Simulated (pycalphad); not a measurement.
An equivalent pycalphad script:

```python
from pycalphad import Database, equilibrium, calculate, variables as v
import numpy as np
db = Database('COST507.tdb')
comps = ['AL', 'MG', 'VA']
phases = ['ALMG_BETA', 'ALMG_EPS', 'ALMG_GAMMA', 'FCC_A1', 'HCP_A3', 'LIQUID']
eq = equilibrium(db, comps, phases, {v.X('MG'): 0.0251, v.T: np.arange(1100, 349, -40), v.P: 101325, v.N: 1}, output=['HM', 'SM'])
```

All values are pycalphad results on the COST 507 light-alloy database (1999) (1 atm), not direct measurements. The database dates from 1999; later assessments differ in places, in temperatures and in the compounds included. Phase fractions are per mole of atoms. Kinetics are ignored, which matters at the lower temperatures.

Results at three of the temperatures:

```
T = 1020.00 K, P = 101325 Pa, N = 1 mol of atoms
G = -45323 J/mol, H = 31331 J/mol, S = 75.15 J/(mol K)  (SER reference)
chemical potentials (J/mol): Al -44367, Mg -82454
phase             fraction      x(Al)      x(Mg)
LIQUID              1.0000     0.9749     0.0251
```

```
T = 900.00 K, P = 101325 Pa, N = 1 mol of atoms
G = -36701 J/mol, H = 17601 J/mol, S = 60.33 J/(mol K)  (SER reference)
chemical potentials (J/mol): Al -36032, Mg -62690
phase             fraction      x(Al)      x(Mg)
FCC_A1              0.9611     0.9768     0.0232
LIQUID              0.0389     0.9276     0.0724
```

```
T = 500.00 K, P = 101325 Pa, N = 1 mol of atoms
G = -15942 J/mol, H = 5425 J/mol, S = 42.73 J/(mol K)  (SER reference)
chemical potentials (J/mol): Al -15677, Mg -26218
phase             fraction      x(Al)      x(Mg)
FCC_A1              1.0000     0.9749     0.0251
```

Changes of the phase set, refined by bisection:

| T (°C) | phases above | phases below |
|---|---|---|
| 648.8 | LIQUID | FCC_A1 + LIQUID |
| 624.0 | FCC_A1 + LIQUID | FCC_A1 |
| 152.6 | FCC_A1 | ALMG_BETA + FCC_A1 |

Database names, with the compositions (at.%) that they take in these runs: ALMG_BETA: Al 61 Mg 39. FCC_A1 is fcc.
